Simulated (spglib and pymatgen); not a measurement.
Film: KAs4BrO6, P6/mmm (No. 191), a = b = 5.3472 Å, c = 9.2311 Å, α = β = 90.00°, γ = 120.00°.

Substrate: GaN, P6₃mc (No. 186), a = b = 3.1889 Å, c = 5.1924 Å, α = β = 90.00°, γ = 120.00°; face (001).

**Question.** How well do low-index faces of KAs4BrO6 match GaN (001)? Give a small common cell within about 3 % in length and 1 % in angle.

**Answer.** One answer among several that fit: lattice matching after Zur and McGill, cells up to 250 Å², about 3 % in length and 1 % in angle, strain as put on the film; geometry alone, chemistry at the interface ignored.

```json
[
 {"film face": "(001)", "film meshes": "7", "substrate meshes": "19", "area (Å²)": "167.3", "side 1 (Å)": "13.90", "side 2 (Å)": "13.90", "angle (°)": "60.0", "strain 1 (%)": "-1.7", "strain 2 (%)": "-1.7"},
 {"film face": "(100)", "film meshes": "none", "substrate meshes": "–", "area (Å²)": "–", "side 1 (Å)": "–", "side 2 (Å)": "–", "angle (°)": "–", "strain 1 (%)": "–", "strain 2 (%)": "–"},
 {"film face": "(110)", "film meshes": "none", "substrate meshes": "–", "area (Å²)": "–", "side 1 (Å)": "–", "side 2 (Å)": "–", "angle (°)": "–", "strain 1 (%)": "–", "strain 2 (%)": "–"},
 {"film face": "(101)", "film meshes": "4", "substrate meshes": "24", "area (Å²)": "211.4", "side 1 (Å)": "12.76", "side 2 (Å)": "16.57", "angle (°)": "90.0", "strain 1 (%)": "-2.5", "strain 2 (%)": "-1.9"}
]
```

GaN: The structure is the DFT-relaxed one (GGA, GGA+U or r2SCAN) of Materials Project entry mp-804.

Structure: Materials Project mp-23083, relaxed with DFT. Analysis: spglib and pymatgen, 0.01 Å.
